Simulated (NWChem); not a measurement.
Species: CBCl₂F₃; SMILES ClB(Cl)C(F)(F)F

```xyz
7

B      0.0079    -0.5264     0.0104
C      0.0249     1.0870     0.0100
F     -0.4490     1.5398    -1.1772
F      1.2525     1.6132     0.1835
F     -0.7704     1.5823     0.9855
Cl     1.5020    -1.4170    -0.0065
Cl    -1.5363    -1.3308    -0.0043
```
Atoms are numbered in this order, from 1.

Program: NWChem. Pople sets run with spherical d functions. STO-3G and 3-21G are far too small for this property and stand as cheap habits. Coordinates come from a B3LYP/6-31G* (spherical d) optimisation. GIAO values for the isolated, static molecule; σ is the absolute isotropic shielding, δ = σ(reference) − σ with the isolated reference molecule computed at the same levels (11B: boron trifluoride, 13C: tetramethylsilane, 19F: trichlorofluoromethane).

```json
[
 {"level": "KT2/pcSseg-1", "δ B1 (ppm)": "38.3", "δ C2 (ppm)": "129.6", "δ F3 (rotor mean) (ppm)": "-106.3", "σ Cl6 (ppm)": "641.1", "σ Cl7 (ppm)": "647.8", "relative time": "10"},
 {"level": "LDA (Slater exchange, VWN5)/pcSseg-1", "δ B1 (ppm)": "44.3", "δ C2 (ppm)": "139.4", "δ F3 (rotor mean) (ppm)": "-98.7", "σ Cl6 (ppm)": "577.9", "σ Cl7 (ppm)": "586.3", "relative time": "9"},
 {"level": "PBE0/pcSseg-1", "δ B1 (ppm)": "42.9", "δ C2 (ppm)": "129.6", "δ F3 (rotor mean) (ppm)": "-85.7", "σ Cl6 (ppm)": "650.3", "σ Cl7 (ppm)": "658.2", "relative time": "10"},
 {"level": "Hartree-Fock/6-31G*", "δ B1 (ppm)": "51.4", "δ C2 (ppm)": "108.0", "δ F3 (rotor mean) (ppm)": "-55.7", "σ Cl6 (ppm)": "796.7", "σ Cl7 (ppm)": "805.9", "relative time": "10"},
 {"level": "Hartree-Fock/STO-3G", "δ B1 (ppm)": "51.4", "δ C2 (ppm)": "93.6", "δ F3 (rotor mean) (ppm)": "-63.3", "σ Cl6 (ppm)": "999.2", "σ Cl7 (ppm)": "998.9", "relative time": "1"}
]
```

Times are rough ratios from one shared machine.
